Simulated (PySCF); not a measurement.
Gas-phase reaction: 2 CCl2 = C + CCl4

Energies from PySCF, thermal terms from the rigid-rotor harmonic-oscillator model, ideal gas at 1 bar. Table values come from the NASA 1993 polynomials. † marks an energy on the PBE0/def2-TZVP geometry and frequencies; other levels use their own. MP2 freezes the core. 6-31G* has spherical d functions here. Open shells (unrestricted): C (multiplicity 3); the rest are closed-shell singlets. Spin-orbit splitting is ignored; it lowers the true energy and changes the entropy of C. MP2 isn't extrapolated to the basis-set limit. The table's entry may be an old estimate for CCl2 (not checked at source).

```csv
level,"ΔH°(298 K), kJ"
table,143.9
BLYP/def2-TZVP†,237.7
HF/6-31G*,?
MP2/def2-SVP†,?
PBE/def2-SVP,?
PBE0/def2-QZVP†,179.1
LDA/def2-TZVP†,232.7
ωB97X-V/def2-TZVP†,?
```

**Question.** What belongs in the gaps?

**Answer.** 
- HF/6-31G*, ΔH°(298 K), kJ: 0.2
- MP2/def2-SVP†, ΔH°(298 K), kJ: 93.2
- PBE/def2-SVP, ΔH°(298 K), kJ: 212.1
- ωB97X-V/def2-TZVP†, ΔH°(298 K), kJ: 154.4
